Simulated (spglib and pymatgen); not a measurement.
Space group Fm-3m (No. 225); a = 8.1784 Å, b = 8.1784 Å, c = 8.1784 Å, α = 90.00°, β = 90.00°, γ = 90.00°

| atom | site | symmetry | x | y | z |
|---|---|---|---|---|---|
| Hf | 4b | m-3m | 0.5000 | 0.5000 | 0.5000 |
| Mn | 4a | m-3m | 0.0000 | 0.0000 | 0.0000 |
| F | 24e | 4m.m | 0.0000 | 0.0000 | 0.2568 |

Q: List all atoms of the conventional cell.

A: 32 atoms, in fractional coordinates:

```
atom       x       y       z
----  ------  ------  ------
Hf    0.0000  0.0000  0.5000
Hf    0.0000  0.5000  0.0000
Hf    0.5000  0.0000  0.0000
Hf    0.5000  0.5000  0.5000
Mn    0.0000  0.0000  0.0000
Mn    0.0000  0.5000  0.5000
Mn    0.5000  0.0000  0.5000
Mn    0.5000  0.5000  0.0000
F     0.0000  0.0000  0.2568
F     0.0000  0.0000  0.7432
F     0.0000  0.2432  0.5000
F     0.0000  0.2568  0.0000
F     0.0000  0.5000  0.2432
F     0.0000  0.5000  0.7568
F     0.0000  0.7432  0.0000
F     0.0000  0.7568  0.5000
F     0.2432  0.0000  0.5000
F     0.2432  0.5000  0.0000
F     0.2568  0.0000  0.0000
F     0.2568  0.5000  0.5000
F     0.5000  0.0000  0.2432
F     0.5000  0.0000  0.7568
F     0.5000  0.2432  0.0000
F     0.5000  0.2568  0.5000
F     0.5000  0.5000  0.2568
F     0.5000  0.5000  0.7432
F     0.5000  0.7432  0.5000
F     0.5000  0.7568  0.0000
F     0.7432  0.0000  0.0000
F     0.7432  0.5000  0.5000
F     0.7568  0.0000  0.5000
F     0.7568  0.5000  0.0000
```

The structure is the DFT-relaxed one (GGA, GGA+U or r2SCAN) of Materials Project entry mp-1205992. (spglib and pymatgen; tolerance 0.01 Å.)
